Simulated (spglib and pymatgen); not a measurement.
## Na₃Ca₂BiO₆: one structure

Given:

```
Na3Ca2BiO6
1.0
    0.00000     4.87481    10.09301
    3.39527     0.00000    10.09301
    3.39527     4.87481     0.00000
Na Ca Bi O
6 4 2 12
Cartesian
  5.09291   7.31221  11.84375
  5.09291   7.31221  18.43530
  3.39527   4.87481  13.38879
  3.39527   4.87481   6.79724
  3.39527   4.87481  10.09301
  5.09291   7.31221  15.13952
  1.69763   2.43740   1.62578
  1.69764   2.43740   8.46723
  3.39527   4.87481   3.42072
  3.39527   4.87481  16.76531
  1.69764   2.43740   5.04651
  0.00000   0.00000   0.00000
  3.56585   2.39012  13.57672
  3.22469   7.35949  13.57672
  3.56585   7.35949   6.60931
  3.22469   2.39012   6.60931
  1.52706   4.92209  11.65582
  5.26348   4.82752  11.65582
  1.52706   4.82752   8.53021
  5.26348   4.92209   8.53021
  3.39527   2.17319  10.09301
  3.39527   7.57642  10.09301
  1.69764   0.26421   5.04651
  1.69764   4.61059   5.04651
```

Problem. Determine the space group and list the independent atoms.

Solution. Orthorhombic, point group mmm, Pearson symbol oF96; the primitive cell holds 24 atoms. Sites, in one of the equivalent choices of origin:

Space group Fddd, origin choice 1 (No. 70); a = 6.791 Å, b = 9.750 Å, c = 20.186 Å, α = 90.00°, β = 90.00°, γ = 90.00°

```tsv
atom	site	symmetry	x	y	z
Na	16g	..2	0.0000	0.0000	0.3367
Na	8b	222	0.5000	0.5000	0.5000
Ca	16g	..2	0.0000	0.0000	0.1695
Bi	8a	222	0.0000	0.0000	0.0000
O	32h	1	0.2249	0.0049	0.0774
O	16f	.2.	0.0000	0.2229	0.0000
```

Structure: Materials Project mp-557506, relaxed with DFT. By spglib and pymatgen, symprec 0.01 Å.
